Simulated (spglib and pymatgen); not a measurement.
```cif
data_Cr4O12Pr4
_chemical_formula_sum 'Pr4 Cr4 O12'
_space_group_name_H-M_alt 'Pnma'
_space_group_IT_number 62
_space_group_name_Hall '-P 2ac 2n'
_cell_length_a 5.52184
_cell_length_b 7.75249
_cell_length_c 5.46701
_cell_angle_alpha 90.000
_cell_angle_beta 90.000
_cell_angle_gamma 90.000
loop_
_atom_site_label
_atom_site_type_symbol
_atom_site_symmetry_multiplicity
_atom_site_Wyckoff_symbol
_atom_site_fract_x
_atom_site_fract_y
_atom_site_fract_z
_atom_site_occupancy
Pr1 Pr 4 c 0.04158 0.25000 0.99101 1
Cr1 Cr 4 b 0.00000 0.00000 0.50000 1
O1 O 4 c 0.48399 0.25000 0.07758 1
O2 O 8 d 0.21256 0.54143 0.21231 1
```

Question: Describe the stacking of atomic layers parallel to (011) and the surface mesh of an ideal cut.

Answer: Surface mesh 5.522 Å × 9.486 Å, angle 90.0°, area 52.38 Å². The stacking repeats (up to a lateral shift) every 4.468 Å. Layers (atoms within 0.1 Å grouped), per mesh:

| layer | height (Å) | atoms | formal charge | gap to next (Å) |
|---|---|---|---|---|
| 1 | 0.00 | O2 | -4 | 0.38 |
| 2 | 0.38 | O2 Pr2 | +2 | 0.33 |
| 3 | 0.70 | O2 | -4 | 0.76 |
| 4 | 1.46 | Cr2 | +6 | 0.76 |
| 5 | 2.23 | O2 | -4 | 0.33 |
| 6 | 2.55 | Pr2 O2 | +2 | 0.38 |
| 7 | 2.93 | O2 | -4 | 0.77 |
| 8 | 3.70 | Cr2 | +6 | 0.77 |

With formal charges Pr +3, Cr +3, O -2: every repeat unit of whole layers carries a dipole, Tasker type III (polar); the ideal cut needs charge compensation.

The structure is the DFT-relaxed one (GGA, GGA+U or r2SCAN) of Materials Project entry mp-1105822. (spglib and pymatgen; tolerance 0.01 Å.)
